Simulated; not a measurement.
The lowest singlet and triplet of H4Si2 (SMILES [SiH2]=[SiH2]); geometries from B3LYP-D3(BJ)/def2-TZVP, each state relaxed from the structure named, with no frequency check.
Singlet at the triplet's geometry (charge 0, multiplicity 1):
| atom | x (Å) | y (Å) | z (Å) |
|---|---|---|---|
| Si | -1.1413 | -0.2068 | -0.0705 |
| Si | 1.1423 | 0.2069 | -0.0507 |
| H | -1.9424 | 1.0251 | -0.2825 |
| H | -1.6884 | -0.9463 | 1.1007 |
| H | 1.9470 | -1.0244 | -0.2526 |
| H | 1.6696 | 0.9432 | 1.1317 |

```
level                                         gap E(singlet) − E(triplet), vertical, at the triplet's geometry (kJ/mol)  cost
--------------------------------------------  -------------------------------------------------------------------------  ----
R-HF/cc-pV(D+d)Z                                                                                                  222.1     -
U-HF/cc-pV(D+d)Z (spin-contaminated)                                                                                5.1     -
U-HF/cc-pV(T+d)Z (spin-contaminated)                                                                                5.2     -
R-SVWN5/def2-TZVPP                                                                                                 46.1  ×0.6
U-SVWN5/def2-TZVPP (spin-contaminated)                                                                              3.3    ×2
U-PBE/def2-TZVPP (spin-contaminated)                                                                                3.1    ×3
R-r2SCAN/def2-TZVPP                                                                                               102.2    ×2
U-r2SCAN/def2-TZVPP (spin-contaminated)                                                                             2.4    ×7
R-B3LYP/def2-TZVPP                                                                                                 85.0    ×1
R-PBE0/def2-TZVPP                                                                                                 101.6    ×1
U-PBE0/def2-TZVPP (spin-contaminated)                                                                               3.5    ×4
R-BHLYP/def2-TZVPP                                                                                                122.3  ×0.9
U-BHLYP/def2-TZVPP (spin-contaminated)                                                                              3.6    ×2
R-wB97X-V/def2-TZVPP                                                                                              112.9    ×3
U-wB97X-V/def2-TZVPP (spin-contaminated)                                                                            2.9    ×6
R-wB97M-V/def2-TZVPP                                                                                               92.7    ×3
U-wB97M-V/def2-TZVPP (spin-contaminated)                                                                            4.6    ×7
R-B2PLYP/def2-TZVPP                                                                                                80.1    ×1
U-B2PLYP/def2-TZVPP (spin-contaminated)                                                                             3.6    ×4
R-MP2/cc-pV(D+d)Z                                                                                                  92.2     -
R-MP2/cc-pV(T+d)Z                                                                                                  83.7     -
U-MP2/cc-pV(T+d)Z (spin-contaminated)                                                                               4.3     -
R-SCS-MP2/cc-pV(D+d)Z                                                                                              86.2     -
U-SCS-MP2/cc-pV(D+d)Z (spin-contaminated)                                                                           4.5     -
R-SCS-MP2/cc-pV(T+d)Z                                                                                              77.2     -
U-SCS-MP2/cc-pV(T+d)Z (spin-contaminated)                                                                           4.1     -
U-CCSD/cc-pV(D+d)Z (spin-contaminated)                                                                              4.5     -
R-CCSD/cc-pV(T+d)Z                                                                                                 69.2     -
U-CCSD/cc-pV(T+d)Z (spin-contaminated)                                                                              4.5     -
R-CCSD(T)/cc-pV(D+d)Z                                                                                              18.7  ×0.8
U-CCSD(T)/cc-pV(D+d)Z (spin-contaminated)                                                                           4.3    ×2
R-CCSD(T)/cc-pV(T+d)Z                                                                                              22.6    ×3
U-CCSD(T)/cc-pV(T+d)Z (spin-contaminated)                                                                           4.3    ×9
SA-CASSCF(2,2)/cc-pV(D+d)Z                                                                                         11.0     -
SA-CASSCF(2,2)/cc-pV(T+d)Z                                                                                         10.8     -
SC-NEVPT2 on SA-CASSCF(2,2)/cc-pV(D+d)Z                                                                             8.0     -
FIC-NEVPT4(SD) on SA-CASSCF(2,2)/cc-pV(D+d)Z                                                                        8.8     -
FIC-NEVPT4(SD) on SA-CASSCF(2,2)/cc-pV(T+d)Z                                                                        8.6     -
FIC-MRCISD+Q on SA-CASSCF(2,2)/cc-pV(D+d)Z                                                                          8.9     -
FIC-MRCISD+Q on SA-CASSCF(2,2)/cc-pV(T+d)Z                                                                          8.8     -
```

The rows run from 2.4 (U-r2SCAN/def2-TZVPP (spin-contaminated)) to 222.1 kJ/mol (R-HF/cc-pV(D+d)Z). In cc-pV(T+d)Z the value moves R-MP2 83.7, R-CCSD 69.2, R-CCSD(T) 22.6, a shift of -61.1 from R-MP2 to R-CCSD(T). From cc-pV(D+d)Z (spin-contaminated) to cc-pV(T+d)Z (spin-contaminated) U-CCSD(T) changes by -0.1. The 8 R-functionals in def2-TZVPP without D3 or D4 span 76.2, from R-SVWN5 to R-BHLYP.

A positive gap puts the triplet lower; no zero-point energy. R- takes a restricted singlet. U- takes an unrestricted singlet (broken symmetry where lower, unprojected). The triplet is unrestricted in single-reference levels. Active spaces average the two states.

Frozen-core correlation.

Doubts at one or more of the structures used: a restricted determinant that unrestricted orbitals would lower (R-HF/cc-pV(D+d)Z, R-SVWN5/def2-TZVPP, R-r2SCAN/def2-TZVPP, R-B3LYP/def2-TZVPP, R-PBE0/def2-TZVPP, R-BHLYP/def2-TZVPP, R-wB97X-V/def2-TZVPP, R-wB97M-V/def2-TZVPP, R-B2PLYP/def2-TZVPP, R-MP2/cc-pV(D+d)Z, R-MP2/cc-pV(T+d)Z, R-SCS-MP2/cc-pV(D+d)Z, R-SCS-MP2/cc-pV(T+d)Z, R-CCSD/cc-pV(T+d)Z, R-CCSD(T)/cc-pV(D+d)Z, R-CCSD(T)/cc-pV(T+d)Z); other coupled-cluster roots lie near (R-CCSD/cc-pV(T+d)Z, R-CCSD(T)/cc-pV(D+d)Z, R-CCSD(T)/cc-pV(T+d)Z).

Programs: an electronic-structure code (Gaussian basis) for Hartree–Fock, density functionals and correlated methods.

Costs are rough ratios of core time to R-PBE/def2-TZVPP (about 6 s over the structures, on one shared machine); a dash marks a level with no comparable run of its own.

The program is a first-principles code.
